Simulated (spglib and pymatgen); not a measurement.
```
CELL_PARAMETERS angstrom
      6.86898     0.00000     0.00000
      0.00000    15.34102     0.00000
      0.00000     0.00000     5.94303
ATOMIC_POSITIONS crystal
  K  0.00000 0.00000 0.35430
  K  0.50000 0.50000 0.64570
  K  0.00000 0.50000 0.02635
  K  0.50000 0.00000 0.97365
  Cr 0.00000 0.24963 0.99937
  Cr 0.00000 0.75037 0.99937
  Cr 0.50000 0.25037 0.00063
  Cr 0.50000 0.74963 0.00063
  Cr 0.25000 0.25000 0.50000
  Cr 0.75000 0.75000 0.50000
  Cr 0.75000 0.25000 0.50000
  Cr 0.25000 0.75000 0.50000
  S  0.25010 0.33759 0.83424
  S  0.74990 0.66241 0.83424
  S  0.75010 0.16241 0.16576
  S  0.24990 0.83759 0.16576
  S  0.24990 0.16241 0.16576
  S  0.75010 0.83759 0.16576
  S  0.74990 0.33759 0.83424
  S  0.25010 0.66241 0.83424
  S  0.00000 0.16293 0.66985
  S  0.00000 0.83707 0.66985
  S  0.50000 0.33707 0.33015
  S  0.50000 0.66293 0.33015
  S  0.00000 0.33648 0.33587
  S  0.00000 0.66352 0.33587
  S  0.50000 0.16352 0.66413
  S  0.50000 0.83648 0.66413
```

Write the same structure as an XYZ file.


```xyz
28
Lattice="6.8690 0.0000 0.0000 0.0000 15.3410 0.0000 0.0000 0.0000 5.9430" Properties=species:S:1:pos:R:3 pbc="T T T"
K      0.0000     0.0000     2.1056
K      3.4345     7.6705     3.8374
K      0.0000     7.6705     0.1566
K      3.4345     0.0000     5.7864
Cr     0.0000     3.8296     5.9393
Cr     0.0000    11.5114     5.9393
Cr     3.4345     3.8409     0.0037
Cr     3.4345    11.5001     0.0037
Cr     1.7172     3.8353     2.9715
Cr     5.1517    11.5058     2.9715
Cr     5.1517     3.8353     2.9715
Cr     1.7172    11.5058     2.9715
S      1.7179     5.1790     4.9579
S      5.1510    10.1620     4.9579
S      5.1524     2.4915     0.9851
S      1.7166    12.8495     0.9851
S      1.7166     2.4915     0.9851
S      5.1524    12.8495     0.9851
S      5.1510     5.1790     4.9579
S      1.7179    10.1620     4.9579
S      0.0000     2.4995     3.9809
S      0.0000    12.8415     3.9809
S      3.4345     5.1710     1.9621
S      3.4345    10.1700     1.9621
S      0.0000     5.1619     1.9961
S      0.0000    10.1791     1.9961
S      3.4345     2.5086     3.9469
S      3.4345    12.8325     3.9469
```

Structure: Materials Project mp-1238839, relaxed with DFT. (spglib and pymatgen; tolerance 0.01 Å.)
